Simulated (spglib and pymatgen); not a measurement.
Ba$_{2}$Tb$_{2}$Co$_{4}$O$_{11}$: orthorhombic, a = 3.9211 Å, b = 7.6892 Å, c = 7.8651 Å, α = 90.00°, β = 90.00°, γ = 90.00°.

Question: Give the spacings of the planes (-1 0 1) and (-1 3 1) and the angle between them.

Answer: d(-1 0 1) = 3.509 Å, d(-1 3 1) = 2.070 Å, angle between normals 53.9°; both lie in the zone [-1 0 -1].

Question: Compute d for (3 2 -1) and (233) and their interplanar angle.

Answer: d(3 2 -1) = 1.222 Å, d(233) = 1.339 Å, angle between normals 43.5°; both lie in the zone [9 -11 5].

Question: Compute d for (-1 1 1) and (1 1 -1) and their interplanar angle.

Answer: d(-1 1 1) = 3.192 Å, d(1 1 -1) = 3.192 Å, angle between normals 130.9°; both lie in the zone [-1 0 -1].

Structure: Materials Project mp-22456, relaxed with DFT. By spglib and pymatgen, symprec 0.01 Å.
